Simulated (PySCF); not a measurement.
Gas-phase reaction: 3 CrO2F2 + O3 → 3 CrO3 + 6 F

Energies from PySCF (xtb for GFN2), thermal terms from the rigid-rotor harmonic-oscillator model, ideal gas at 1 bar. † marks an energy on the PBE0/def2-TZVP geometry and frequencies; other levels use their own. MP2 and CCSD(T) freeze the core. 6-31G* has spherical d functions here. Open shells (unrestricted): F (multiplicity 2); the rest are closed-shell singlets. GFN2 has no spin-polarisation term. Spin-orbit splitting is ignored; it lowers the true energy and changes the entropy of F. MP2 isn't extrapolated to the basis-set limit. CCSD(T) isn't extrapolated to the basis-set limit. Strong static correlation: O3, CrO3. Warning, large T1 diagnostic: CrO2F2, CrO3, O3 (CCSD(T)/def2-SVP†).

```json
[
 {"level": "CCSD(T)/def2-SVP†", "ΔH°(298 K), kJ": "___"},
 {"level": "GFN2-xTB", "ΔH°(298 K), kJ": "2592"},
 {"level": "HF/6-31G*", "ΔH°(298 K), kJ": "1069"},
 {"level": "HF/def2-TZVP†", "ΔH°(298 K), kJ": "1025"},
 {"level": "M06-2X/def2-TZVP†", "ΔH°(298 K), kJ": "1927"},
 {"level": "MP2/def2-SVP†", "ΔH°(298 K), kJ": "___"},
 {"level": "MP2/def2-TZVPP†", "ΔH°(298 K), kJ": "___"},
 {"level": "PBE/def2-SVP", "ΔH°(298 K), kJ": "___"},
 {"level": "PBE0/def2-SVP†", "ΔH°(298 K), kJ": "1949"},
 {"level": "PBE0/def2-TZVP", "ΔH°(298 K), kJ": "1958"},
 {"level": "ωB97X-V/def2-TZVP†", "ΔH°(298 K), kJ": "1985"}
]
```

Complete the blanks.


- CCSD(T)/def2-SVP†, ΔH°(298 K), kJ: 1743
- MP2/def2-SVP†, ΔH°(298 K), kJ: 2040
- MP2/def2-TZVPP†, ΔH°(298 K), kJ: 2052
- PBE/def2-SVP, ΔH°(298 K), kJ: 2233
